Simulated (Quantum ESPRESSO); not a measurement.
How field gradients follow strain in YHSe (P-6m2)

```yaml
crystal:
  lattice:
    - [3.84093, 0.00000, 0.00000]
    - [-1.92047, 3.32634, 0.00000]
    - [0.00000, 0.00000, 3.91555]
  atoms:
    - { symbol: Y, position: [0.00000, 0.00000, 0.00000] }
    - { symbol: H, position: [0.33333, 0.66667, 0.00000] }
    - { symbol: Se, position: [0.66667, 0.33333, 0.50000] }
```
The cell was made here from a computed Materials Project entry: atoms relaxed in the unchanged cell (PBE without dispersion, pw.x of a modified build of Quantum ESPRESSO, symmetry kept). The parent is YHSe in P-6m2; whether this form has been observed was not checked. Stability against distortions was not tested. The run has no spin polarisation.

The last row's change in full: strained by +2 % along the unique axis and by -1 % across it, atoms relaxed (PBE, pw.x of Quantum ESPRESSO); the other rows go along the same path.

Method: field gradients by the PAW reconstruction of the field gradient on a scalar-relativistic PBE ground state (Quantum ESPRESSO, JTH datasets), 30 Ha, k-mesh 7×7×6 through Γ. Values are those of the named site's first atom. Cores are frozen. Against all-electron runs on small test molecules, this scheme's |Vzz| missed by −3 to +1 % on H. Y, Se had no test against all-electron runs.

Unchanged cell: Vzz Y (a.u.) = 0.307, Vzz H (a.u.) = -0.048, Vzz Se (a.u.) = 0.477.

Q: How do these values move along the path (axial strain (%): -2, +2)?

A: 
```json
[
 {"axial strain (%)": "-2", "Vzz Y (a.u.)": "0.279", "Vzz H (a.u.)": "-0.045", "Vzz Se (a.u.)": "0.284"},
 {"axial strain (%)": "0", "Vzz Y (a.u.)": "0.307", "Vzz H (a.u.)": "-0.048", "Vzz Se (a.u.)": "0.477"},
 {"axial strain (%)": "+2", "Vzz Y (a.u.)": "0.337", "Vzz H (a.u.)": "-0.051", "Vzz Se (a.u.)": "0.669"}
]
```
